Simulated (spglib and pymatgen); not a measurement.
Space group Pnma (No. 62); a = 12.490 Å, b = 4.124 Å, c = 14.899 Å, α = β = γ = 90.00°

```
atom  site  symmetry       x       y       z
----  ----  --------  ------  ------  ------
Y       4c       .m.  0.4342  0.2500  0.3889
Y       4c       .m.  0.0823  0.7500  0.4017
Eu      4c       .m.  0.2577  0.2500  0.1639
Se      4c       .m.  0.2073  0.2500  0.8229
Se      4c       .m.  0.1326  0.2500  0.5301
Se      4c       .m.  0.0242  0.2500  0.2847
Se      4c       .m.  0.0898  0.7500  0.0786
```

Question: Generate every atomic position in the conventional cell.

Answer: 28 atoms, in fractional coordinates:

```
atom       x       y       z
----  ------  ------  ------
Y     0.0658  0.7500  0.8889
Y     0.4342  0.2500  0.3889
Y     0.5658  0.7500  0.6111
Y     0.9342  0.2500  0.1111
Y     0.0823  0.7500  0.4017
Y     0.4177  0.2500  0.9017
Y     0.5823  0.7500  0.0983
Y     0.9177  0.2500  0.5983
Eu    0.2423  0.7500  0.6639
Eu    0.2577  0.2500  0.1639
Eu    0.7423  0.7500  0.8361
Eu    0.7577  0.2500  0.3361
Se    0.2073  0.2500  0.8229
Se    0.2927  0.7500  0.3229
Se    0.7073  0.2500  0.6771
Se    0.7927  0.7500  0.1771
Se    0.1326  0.2500  0.5301
Se    0.3674  0.7500  0.0301
Se    0.6326  0.2500  0.9699
Se    0.8674  0.7500  0.4699
Se    0.0242  0.2500  0.2847
Se    0.4758  0.7500  0.7847
Se    0.5242  0.2500  0.2153
Se    0.9758  0.7500  0.7153
Se    0.0898  0.7500  0.0786
Se    0.4102  0.2500  0.5786
Se    0.5898  0.7500  0.4214
Se    0.9102  0.2500  0.9214
```

Structure: Materials Project mp-1193787, relaxed with DFT. By spglib and pymatgen, symprec 0.01 Å.
